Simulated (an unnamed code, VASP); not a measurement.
# Hf2W (Hf2W in the C11b ordering) in two plane-wave programs

Aim: how closely do two programs agree when they are given the same cell, functional and k mesh? The cell is generated by rule, not measured, and may not be a known phase. The cell is taken from a series of runs on this material, whose earlier steps may have relaxed, scaled, displaced or heated it; both programs get it as it stands.

Calculated with the unnamed code; plane waves, with VASP 6.6.1 beside it; PBEsol.

The structure was built from a prototype and need not be the compound's stable phase.

## (1) The structure

The structure is tetragonal, space group I4/mmm (No. 139). Conventional cell: a = 3.344 Å, b = 3.344 Å, c = 10.313 Å, α = 90.00°, β = 90.00°, γ = 90.00°. Nearest to W lie 8 Hf at 2.83 Å. Nearest to Hf lie 4 W at 2.83 Å and 5 Hf at 3.10 to 3.13 Å. Farther neighbours are not listed.

## (2) VASP: zone-centre phonons, PBEsol

Second derivatives magnify differences that forces hide, and they need a tight electronic threshold.

Lines of VASP's logs that name or quote its potential files are left out.

Input file INCAR:

```
SYSTEM = Hf2W
PREC = Accurate
ENCUT = 600
EDIFF = 1E-08
NELM = 120
ISMEAR = 1
SIGMA = 0.2
LREAL = .FALSE.
ALGO = Normal
GGA = PS
NBANDS = 19
LASPH = .TRUE.
LORBIT = 11
LWAVE = .FALSE.
LCHARG = .FALSE.
ISIF = 2
IBRION = 8
GGA_COMPAT = .FALSE.
KPAR = 2
```

Input file POSCAR:

```
Hf2W
1.0
    3.3442416793      0.0000000000      0.0000000000
    0.0000000000      3.3442416793      0.0000000000
    1.6721208397      1.6721208397      5.1563117374
W Hf
1 2
Direct
    0.0000000000      0.0000000000      0.0000000000
    0.6503432114      0.6503432114      0.6993135772
    0.3496567886      0.3496567886      0.3006864228
```

Input file KPOINTS:

```
Automatic mesh
0
Gamma
6 6 6
0 0 0
```

The projector-augmented-wave data sets are W and Hf_pv (PBE family, release 64).

Launch:

```
$ mpirun -np 2 vasp_std
```

Numbers of over 12 decimals in the logs are rounded to 6 here.

The log of the run:

```text
[banner, memory and clock lines left out]
running    2 mpi-ranks, on    1 nodes
 distrk:  each k-point on    1 cores,    2 groups
 distr:  one band on    1 cores,    1 groups

 POSCAR found type information on POSCAR W Hf
 POSCAR found :  2 types and       3 ions
|                                                                             |
|               ----> ADVICE to this user running VASP <----                  |
|                                                                             |
|     You enforced a specific xc type in the INCAR file but a different       |
|     [... a line on the potential file left out ...]
|     I HOPE YOU KNOW WHAT YOU ARE DOING!                                     |
|                                                                             |

 LDA part: xc-table for (Slater+PW92), standard interpolation
 POSCAR, INCAR and KPOINTS ok, starting setup
 FFT: planning ... GRIDC
 FFT: planning ... GRID_SOFT
 FFT: planning ... GRID
 WAVECAR not read
 entering main loop
       N       E                     dE             d eps       ncg     rms          rms(c)
DAV:   1     0.925240351479E+02    0.92524E+02   -0.15363E+04  1172   0.144E+03
DAV:   2    -0.294770904909E+02   -0.12200E+03   -0.11815E+03  1336   0.336E+02
DAV:   3    -0.356630348270E+02   -0.61859E+01   -0.58830E+01  1581   0.463E+01
DAV:   4    -0.357902281379E+02   -0.12719E+00   -0.12631E+00  1533   0.640E+00
DAV:   5    -0.357917217826E+02   -0.14936E-02   -0.14925E-02  1588   0.691E-01    0.772E+01
DAV:   6    -0.348543051941E+02    0.93742E+00   -0.16093E+00  1266   0.667E+00    0.473E+01
DAV:   7    -0.351469484605E+02   -0.29264E+00   -0.50643E+00  1524   0.106E+01    0.107E+01
DAV:   8    -0.345342255744E+02    0.61272E+00   -0.47078E+00  1501   0.779E+00    0.422E+00
DAV:   9    -0.345000484469E+02    0.34177E-01   -0.25181E-01  1464   0.227E+00    0.126E+00
DAV:  10    -0.345002373391E+02   -0.18889E-03   -0.97098E-03  1397   0.640E-01    0.668E-01
DAV:  11    -0.344997586997E+02    0.47864E-03   -0.23800E-03  1647   0.233E-01    0.221E-01
DAV:  12    -0.344997637057E+02   -0.50060E-05   -0.79507E-05  1390   0.570E-02    0.832E-02
DAV:  13    -0.344997603565E+02    0.33491E-05   -0.20017E-05  1608   0.207E-02    0.941E-03
DAV:  14    -0.344997604404E+02   -0.83887E-07   -0.84333E-07  1413   0.657E-03    0.132E-02
DAV:  15    -0.344997602439E+02    0.19649E-06   -0.27854E-07  1561   0.258E-03    0.104E-03
DAV:  16    -0.344997602479E+02   -0.39518E-08   -0.87478E-09   858   0.671E-04
   1 F= -.34499760E+02 E0= -.34499357E+02  d E =-.121000E-02
 Linear response reoptimize wavefunctions to high precision
DAV:   1    -0.344997602679E+02   -0.19984E-07   -0.19274E-09   967   0.307E-04
DAV:   2    -0.344997602678E+02    0.54115E-10   -0.29582E-10   789   0.138E-04
 Linear response DOF=           4
 Linear response progress:
  Degree of freedom:   1/  4
       N       E                     dE             d eps       ncg     rms          rms(c)
RMM:   1    -0.118769616202E+00   -0.11877E+00   -0.69805E-02  3238   0.150E+00
RMM:   2    -0.121093236666E+00   -0.23236E-02   -0.20234E-03  2765   0.227E-01    0.293E-01
RMM:   3    -0.120876387350E+00    0.21685E-03   -0.40855E-04  2995   0.954E-02    0.152E-01
RMM:   4    -0.121068719609E+00   -0.19233E-03   -0.24104E-04  2832   0.850E-02    0.215E-02
RMM:   5    -0.121111902603E+00   -0.43183E-04   -0.26305E-05  3253   0.217E-02    0.133E-02
RMM:   6    -0.121121889848E+00   -0.99872E-05   -0.39943E-06  3307   0.727E-03    0.624E-03
RMM:   7    -0.121127765901E+00   -0.58761E-05   -0.35918E-07  3312   0.236E-03    0.197E-03
RMM:   8    -0.121126540404E+00    0.12255E-05   -0.16403E-07  3246   0.141E-03    0.375E-04
RMM:   9    -0.121125802248E+00    0.73816E-06   -0.67386E-08  3577   0.379E-04    0.198E-04
RMM:  10    -0.121125473381E+00    0.32887E-06   -0.99454E-08  3565   0.177E-04    0.983E-05
RMM:  11    -0.121125384282E+00    0.89099E-07   -0.30238E-08  3709   0.123E-04    0.167E-05
RMM:  12    -0.121125417564E+00   -0.33282E-07   -0.12430E-08  3430   0.112E-04    0.664E-06
RMM:  13    -0.121125415877E+00    0.16867E-08   -0.12369E-08  3602   0.106E-04    0.165E-06
 first order change of Fermi-energy   0.45802E-03
 force on displaced ion       1 direction 1 :  -8.103  -0.000   0.000
 Linear response progress:
  Degree of freedom:   2/  4
       N       E                     dE             d eps       ncg     rms          rms(c)
RMM:   1    -0.132502321902E+00   -0.13250E+00   -0.57678E-02  2579   0.161E+00
RMM:   2    -0.135436323970E+00   -0.29340E-02   -0.26412E-03  1863   0.296E-01    0.975E-01
RMM:   3    -0.133904471991E+00    0.15319E-02   -0.88766E-03  2319   0.323E-01    0.352E-01
RMM:   4    -0.133343946535E+00    0.56053E-03   -0.94943E-04  1831   0.123E-01    0.222E-01
RMM:   5    -0.133390207264E+00   -0.46261E-04   -0.30521E-04  1850   0.841E-02    0.487E-02
RMM:   6    -0.133389492163E+00    0.71510E-06   -0.19337E-05  1950   0.202E-02    0.235E-02
RMM:   7    -0.133391019535E+00   -0.15274E-05   -0.26497E-06  2163   0.655E-03    0.142E-02
RMM:   8    -0.133397007232E+00   -0.59877E-05   -0.86116E-07  2053   0.491E-03    0.315E-03
RMM:   9    -0.133396837710E+00    0.16952E-06   -0.67171E-07  2041   0.136E-03    0.117E-03
RMM:  10    -0.133396649572E+00    0.18814E-06   -0.15076E-07  2226   0.515E-04    0.344E-04
RMM:  11    -0.133396170072E+00    0.47950E-06   -0.64368E-08  2357   0.233E-04    0.149E-04
RMM:  12    -0.133396124122E+00    0.45950E-07    0.89686E-08  2386   0.156E-04    0.658E-05
RMM:  13    -0.133396082621E+00    0.41501E-07   -0.21450E-07  2232   0.102E-04    0.547E-06
RMM:  14    -0.133396087992E+00   -0.53706E-08   -0.32467E-08  2504   0.916E-05    0.199E-06
 first order change of Fermi-energy   0.13787E-02
 force on displaced ion       1 direction 3 :  -0.000  -0.000  -6.284
 Linear response progress:
  Degree of freedom:   3/  4
       N       E                     dE             d eps       ncg     rms          rms(c)
RMM:   1    -0.211591477210E+00   -0.21159E+00    0.46098E+00  2678   0.125E+01
RMM:   2    -0.215520708113E+00   -0.39292E-02   -0.48357E-02  4000   0.133E+00    0.572E-01
RMM:   3    -0.215441103214E+00    0.79605E-04   -0.55706E-03  5090   0.264E-01    0.190E-01
RMM:   4    -0.215213810014E+00    0.22729E-03   -0.53738E-04  6052   0.890E-02    0.190E-01
RMM:   5    -0.214846124953E+00    0.36769E-03   -0.64262E-05  5342   0.431E-02    0.208E-02
RMM:   6    -0.214757097262E+00    0.89028E-04   -0.11406E-05  6253   0.172E-02    0.261E-02
RMM:   7    -0.214746275738E+00    0.10822E-04   -0.45499E-06  5452   0.572E-03    0.864E-03
RMM:   8    -0.214746412693E+00   -0.13696E-06   -0.31062E-06  5546   0.361E-03    0.240E-03
RMM:   9    -0.214751880363E+00   -0.54677E-05   -0.60039E-07  5719   0.179E-03    0.828E-04
RMM:  10    -0.214752624883E+00   -0.74452E-06   -0.44406E-07  6281   0.111E-03    0.562E-04
RMM:  11    -0.214753029958E+00   -0.40508E-06   -0.20806E-07  6163   0.739E-04    0.255E-04
RMM:  12    -0.214753234729E+00   -0.20477E-06   -0.11715E-07  6040   0.590E-04    0.675E-05
RMM:  13    -0.214753331971E+00   -0.97241E-07    0.12265E-07  6141   0.495E-04    0.464E-05
RMM:  14    -0.214753394301E+00   -0.62330E-07    0.33555E-09  6298   0.442E-04    0.241E-05
RMM:  15    -0.214753428046E+00   -0.33745E-07    0.32754E-08  6254   0.407E-04    0.259E-05
RMM:  16    -0.214753436624E+00   -0.85779E-08    0.87223E-08  6303   0.385E-04    0.207E-05
 first order change of Fermi-energy   0.12206E-03
 force on displaced ion       2 direction 1 :  -4.723   0.000   0.007
 Linear response progress:
  Degree of freedom:   4/  4
       N       E                     dE             d eps       ncg     rms          rms(c)
RMM:   1    -0.238520095244E+00   -0.23852E+00    0.46835E+00  1237   0.124E+01
RMM:   2    -0.245081139671E+00   -0.65610E-02   -0.47824E-02  1779   0.131E+00    0.793E-01
RMM:   3    -0.245754411257E+00   -0.67327E-03   -0.12592E-02  2039   0.427E-01    0.571E-01
RMM:   4    -0.243980315674E+00    0.17741E-02   -0.26985E-03  1959   0.234E-01    0.280E-01
RMM:   5    -0.243898791394E+00    0.81524E-04   -0.27265E-04  2495   0.807E-02    0.207E-01
RMM:   6    -0.243639746323E+00    0.25905E-03   -0.58014E-05  2431   0.337E-02    0.587E-02
RMM:   7    -0.243541126162E+00    0.98620E-04   -0.14069E-05  2583   0.164E-02    0.130E-02
RMM:   8    -0.243523310601E+00    0.17816E-04   -0.14041E-06  2561   0.507E-03    0.836E-03
RMM:   9    -0.243524338667E+00   -0.10281E-05    0.22642E-06  2476   0.315E-03    0.127E-03
RMM:  10    -0.243522201709E+00    0.21370E-05    0.24948E-06  2632   0.135E-03    0.760E-04
RMM:  11    -0.243521854122E+00    0.34759E-06    0.12593E-06  2648   0.768E-04    0.290E-04
RMM:  12    -0.243521737337E+00    0.11678E-06    0.97506E-07  2735   0.546E-04    0.846E-05
RMM:  13    -0.243521751444E+00   -0.14107E-07    0.71477E-07  2686   0.452E-04    0.608E-05
RMM:  14    -0.243521630321E+00    0.12112E-06    0.56135E-07  2718   0.398E-04    0.261E-05
RMM:  15    -0.243521608920E+00    0.21401E-07    0.42669E-07  2778   0.367E-04    0.238E-05
RMM:  16    -0.243521585341E+00    0.23579E-07    0.33971E-07  2745   0.351E-04    0.665E-06
RMM:  17    -0.243521582981E+00    0.23598E-08    0.24431E-07  2794   0.341E-04    0.106E-05
RMM:  18    -0.243521577453E+00    0.55281E-08    0.24875E-07  2743   0.336E-04    0.305E-06
RMM:  19    -0.243521569936E+00    0.75178E-08    0.18418E-07  2724   0.333E-04    0.661E-06
RMM:  20    -0.243521572668E+00   -0.27326E-08    0.12855E-07  2528   0.332E-04    0.222E-06
RMM:  21    -0.243521571700E+00    0.96835E-09    0.10632E-07  2510   0.331E-04    0.605E-06
RMM:  22    -0.243521567356E+00    0.43433E-08    0.64280E-08  2721   0.331E-04    0.354E-06
 first order change of Fermi-energy   0.12023E+00
 force on displaced ion       2 direction 3 :  -0.000  -0.000  -9.528
 Linear response finished
```

Hardware: 2 MPI ranks of Intel Xeon Platinum 8488C (Sapphire Rapids), shared host.

Parts of OUTCAR (step 2):

```text
ion  position               nearest neighbor table
   1  0.000  0.000  0.000-   2 2.83   3 2.83   2 2.83   3 2.83   3 2.83   2 2.83   3 2.83   2 2.83
                             3 3.61   2 3.61
   2  0.650  0.650  0.699-   1 2.83   1 2.83   1 2.83   1 2.83   3 3.10   3 3.13   3 3.13   3 3.13
                             3 3.13   1 3.61
   3  0.350  0.350  0.301-   1 2.83   1 2.83   1 2.83   1 2.83   2 3.10   2 3.13   2 3.13   2 3.13
                             2 3.13   1 3.61

  LATTYP: Found a body centered tetragonal cell.
 ALAT       =     3.3442416793
 C/A-ratio  =     3.0836956368

 Subroutine GETGRP returns: Found 16 space group operations
 (whereof 16 operations were pure point group operations)

The static configuration has the point symmetry D_4h.

 Found     30 irreducible k-points:

   k-points           NKPTS =     30   k-points in BZ     NKDIM =     30   number of bands    NBANDS=     19

   dimension x,y,z NGX =    28 NGY =   28 NGZ =   48
   dimension x,y,z NGXF=    56 NGYF=   56 NGZF=   96

   ENCUT  =  600.0 eV  44.10 Ry    6.64 a.u.   6.68  6.68 11.33*2*pi/ulx,y,z

   NELECT =      26.0000    total number of electrons

 k-points in reciprocal lattice and weights: Automatic mesh
   0.00000000  0.00000000  0.00000000       0.005
   0.16666667  0.00000000 -0.00000000       0.037
   0.33333333  0.00000000  0.00000000       0.037
   0.50000000  0.00000000  0.00000000       0.019
   0.16666667  0.16666667 -0.00000000       0.037
   0.33333333  0.16666667  0.00000000       0.074
   0.50000000  0.16666667 -0.00000000       0.074
  -0.33333333  0.16666667 -0.00000000       0.074
  -0.16666667  0.16666667  0.00000000       0.019
[...]
-0.16666667 -0.16666667  0.33333333       0.019
   0.00000000  0.00000000  0.50000000       0.005

 average (electrostatic) potential at core
       1 -38.9999       2 -35.8359       3 -35.8359

  Total        0.1851248      0.1851248     -0.3718256      0.0000000     -0.0000000     -0.0000000
  in kB        5.1432862      5.1432862    -10.3303581      0.0000000     -0.0000000     -0.0000000
  external PRESSURE =      -0.0145953 kB  Pullay stress =       0.0000000 kB

  energy-cutoff  :      600.00
  volume of cell :       57.67
      direct lattice vectors                 reciprocal lattice vectors
     3.344241679  0.000000000  0.000000000     0.299021451  0.000000000 -0.096968536
     0.000000000  3.344241679  0.000000000     0.000000000  0.299021451 -0.096968536
     1.672120840  1.672120840  5.156311737     0.000000000  0.000000000  0.193937072

 POSITION                                       TOTAL-FORCE (eV/Angst)
 -----------------------------------------------------------------------------------
      0.00000      0.00000      0.00000         0.000000      0.000000      0.000000
      3.34424      3.34424      3.60588         0.000000      0.000000      0.181557
      1.67212      1.67212      1.55043        -0.000000     -0.000000     -0.181557
 -----------------------------------------------------------------------------------
    total drift:                               -0.000000     -0.000000     -0.000000

 Eigenvectors and eigenvalues of the dynamical matrix
 ----------------------------------------------------

   1 f  =    4.663131 THz    29.299317 2PiTHz  155.545312 cm-1    19.285152 meV
             X         Y         Z           dx          dy          dz
      0.000000  0.000000  0.000000     0.000000   -0.000000    0.000000
      3.344242  3.344242  3.605879    -0.000000   -0.000000   -0.707107
      1.672121  1.672121  1.550433     0.000000    0.000000    0.707107

   2 f  =    4.035850 THz    25.357994 2PiTHz  134.621471 cm-1    16.690928 meV
             X         Y         Z           dx          dy          dz
      0.000000  0.000000  0.000000     0.551114   -0.598020   -0.000000
      3.344242  3.344242  3.605879    -0.278857    0.302591    0.000000
      1.672121  1.672121  1.550433    -0.278857    0.302591    0.000000

   3 f  =    4.035850 THz    25.357994 2PiTHz  134.621471 cm-1    16.690928 meV
             X         Y         Z           dx          dy          dz
      0.000000  0.000000  0.000000     0.598020    0.551114    0.000000
      3.344242  3.344242  3.605879    -0.302591   -0.278857   -0.000000
      1.672121  1.672121  1.550433    -0.302591   -0.278857   -0.000000

   4 f  =    3.563839 THz    22.392261 2PiTHz  118.876874 cm-1    14.738847 meV
             X         Y         Z           dx          dy          dz
      0.000000  0.000000  0.000000    -0.000000   -0.000000    0.810972
      3.344242  3.344242  3.605879     0.000000    0.000000   -0.413717
      1.672121  1.672121  1.550433     0.000000    0.000000   -0.413717

   5 f  =    2.723595 THz    17.112852 2PiTHz   90.849351 cm-1    11.263879 meV
             X         Y         Z           dx          dy          dz
      0.000000  0.000000  0.000000     0.000000    0.000000    0.000000
      3.344242  3.344242  3.605879     0.043728    0.705753   -0.000000
      1.672121  1.672121  1.550433    -0.043728   -0.705753    0.000000

   6 f  =    2.723595 THz    17.112852 2PiTHz   90.849351 cm-1    11.263879 meV
             X         Y         Z           dx          dy          dz
      0.000000  0.000000  0.000000     0.000000    0.000000   -0.000000
      3.344242  3.344242  3.605879     0.705753   -0.043728   -0.000000
      1.672121  1.672121  1.550433    -0.705753    0.043728    0.000000

   7 f/i=    0.005518 THz     0.034671 2PiTHz    0.184063 cm-1     0.022821 meV
             X         Y         Z           dx          dy          dz
      0.000000  0.000000  0.000000    -0.171425   -0.556111    0.000000
      3.344242  3.344242  3.605879    -0.169397   -0.549529    0.000000
      1.672121  1.672121  1.550433    -0.169397   -0.549529    0.000000

   8 f/i=    0.005518 THz     0.034671 2PiTHz    0.184063 cm-1     0.022821 meV
             X         Y         Z           dx          dy          dz
      0.000000  0.000000  0.000000    -0.556111    0.171425    0.000000
      3.344242  3.344242  3.605879    -0.549529    0.169397    0.000000
      1.672121  1.672121  1.550433    -0.549529    0.169397    0.000000

   9 f/i=    0.008958 THz     0.056285 2PiTHz    0.298810 cm-1     0.037048 meV
             X         Y         Z           dx          dy          dz
      0.000000  0.000000  0.000000     0.000000    0.000000    0.585084
      3.344242  3.344242  3.605879     0.000000    0.000000    0.573444
      1.672121  1.672121  1.550433     0.000000    0.000000    0.573444

 ELASTIC MODULI CONTR FROM IONIC RELAXATION (kBar)
 Direction    XX          YY          ZZ          XY          YZ          ZX
 --------------------------------------------------------------------------------
 XX         -88.6751    -88.6751   -214.5716     -0.0000     -0.0000     -0.0000
 YY         -88.6751    -88.6751   -214.5716     -0.0000     -0.0000     -0.0000
 ZZ        -214.5716   -214.5716   -519.2096     -0.0000     -0.0000     -0.0000
 XY          -0.0000     -0.0000     -0.0000     -0.0000     -0.0000     -0.0000
 YZ          -0.0000     -0.0000     -0.0000     -0.0000    -41.1893      0.0000
 ZX          -0.0000     -0.0000     -0.0000     -0.0000      0.0000    -80.1596
 --------------------------------------------------------------------------------
```

The k-mesh is coarse for a metal.

[end of part 1 of 2]

[Lines on the potential files, build, host, timing and source positions are cut from VASP's logs without a mark.]

[Logs are printed without paths, hosts, clocks, repeated set-up lines and the standing remarks that a program may print on its own settings, such as how far it seeks lower states.]

[Hosts, paths, dates, database ids (printed as entryN), source tags and the programs' standing remarks are cut or masked in the printed files.]

[VASP runs that did not converge can be left out without a line of their own.]
